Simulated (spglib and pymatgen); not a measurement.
ErMgGa: hexagonal, a = 7.1789 Å, b = 7.1789 Å, c = 4.3875 Å, α = 90.00°, β = 90.00°, γ = 120.00°.

Q: Give the spacings of the planes (-1 2 -1) and (323) and the angle between them.

A: d(-1 2 -1) = 2.778 Å, d(323) = 1.021 Å, angle between normals 102.8°; both lie in the zone [1 0 -1].

Q: Give the spacings of the planes (332) and (-1 -1 2) and the angle between them.

A: d(332) = 1.050 Å, d(-1 -1 2) = 1.872 Å, angle between normals 92.8°; both lie in the zone [1 -1 0].

Q: Compute d for (-1 3 -1) and (121) and their interplanar angle.

A: d(-1 3 -1) = 2.071 Å, d(121) = 2.071 Å, angle between normals 67.2°; both lie in the zone [1 0 -1].

The structure is the DFT-relaxed one (GGA, GGA+U or r2SCAN) of Materials Project entry mp-1207050. Worked out with spglib and pymatgen to 0.01 Å.
